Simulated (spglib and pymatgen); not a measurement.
**EuZnGe structure problem**

A powder of EuZnGe is hexagonal.

Simulated powder pattern, Mo Kα, λ = 0.71073 Å (kinematic, ideal powder, no thermal factors, no anomalous dispersion; the 18 strongest lines at most, above 1 %, up to 2θ = 45°):

```
2θ (°)  I/Imax (%)
------  ----------
10.46           15
14.93          100
18.16           55
19.12          4.6
21.33          9.0
23.59           29
23.81          5.7
28.16           24
29.93           28
31.73           11
33.98          6.7
36.81          6.4
38.56          8.4
38.80          4.3
39.92           11
42.93          5.8
43.15          5.9
44.18          3.8
```

**Question.** What lattice and cell parameters give these lines?

**Answer.** Centring P, a = b = 4.503 Å, c = 7.680 Å, α = β = 90.00°, γ = 120.00°. Lines: 10.46° (1 0 -1 0), 14.93° (1 0 -1 2), 18.16° (1 1 -2 0), 19.12° (1 0 -1 3), 21.33° (0004), 23.59° (2 0 -2 2), 23.81° (1 0 -1 4), 28.16° (1 1 -2 4), 29.93° (2 1 -3 2), 31.73° (3 0 -3 0), 33.98° (1 0 -1 6), 36.81° (2 2 -4 0), 38.56° (3 0 -3 4), 38.80° (2 0 -2 6), 39.92° (3 1 -4 2), 42.93° (2 2 -4 4), 43.15° (2 1 -3 6), 44.18° (4 0 -4 2). The structure behind the pattern has space group P6₃mc (No. 186); the lines alone need not fix it.

Coordinates from mp-1077099 of the Materials Project (computed, not measured). By spglib and pymatgen, symprec 0.01 Å.
